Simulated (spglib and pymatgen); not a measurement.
Space group P4/mbm (No. 127); a = b = 7.338 Å, c = 3.651 Å, α = β = γ = 90.00°

```csv
atom,site,symmetry,x,y,z
Y,4h,m.2m,0.3228,0.1772,0.5000
In,2a,4/m..,0.0000,0.0000,0.0000
Ni,4g,m.2m,0.1170,0.3830,0.0000
```

In the conventional cell, repeated periodically, the Ni atom at (0.1170, 0.3830, 0.0000) of the first cell is removed; no atom relaxes.

Which space group has the crystal after this change?

Orthorhombic, point group mm2 (order 4, from 16), Pearson symbol oS18. Geometry alone; nothing is said of energy. Sites in one of the equivalent settings:

Space group Amm2 (No. 38); a = 3.651 Å, b = 10.377 Å, c = 10.377 Å, α = 90.00°, β = 90.00°, γ = 90.00°

```
atom  site  symmetry       x       y       z
----  ----  --------  ------  ------  ------
Y       4e       m..  0.5000  0.1772  0.5000
Y       2b       mm2  0.5000  0.5000  0.3228
Y       2b       mm2  0.5000  0.5000  0.6772
In      4d       m..  0.0000  0.2500  0.2500
Ni      4d       m..  0.0000  0.1170  0.0000
Ni      2a       mm2  0.0000  0.0000  0.3830
```

Coordinates from mp-1079576 of the Materials Project (computed, not measured). Analysis: spglib and pymatgen, 0.01 Å.
